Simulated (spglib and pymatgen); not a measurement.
# Sr(FeAs)₂ in I4/mmm

Space group I4/mmm (No. 139); a = b = 3.9241 Å, c = 11.6711 Å, α = β = γ = 90.00°

```json
[
 {"atom": "Sr", "site": "2a", "symmetry": "4/mmm", "x": "0.0000", "y": "0.0000", "z": "0.0000"},
 {"atom": "Fe", "site": "4d", "symmetry": "-4m2", "x": "0.0000", "y": "0.5000", "z": "0.2500"},
 {"atom": "As", "site": "4e", "symmetry": "4mm", "x": "0.0000", "y": "0.0000", "z": "0.3510"}
]
```

Q: Do the factor-group analysis of the Γ-point phonons.

A: Point group 4/mmm, 5 atoms in the primitive cell, 15 modes. Γ = A1g + B1g + 2Eg + 3A2u + 3Eu. Acoustic: A2u + Eu. IR active: 2A2u + 2Eu. Raman active: A1g + B1g + 2Eg. Silent: none. (Labels as in phonopy's character tables, standard setting.)

Coordinates from mp-4488 of the Materials Project (computed, not measured). Worked out with spglib and pymatgen to 0.01 Å.
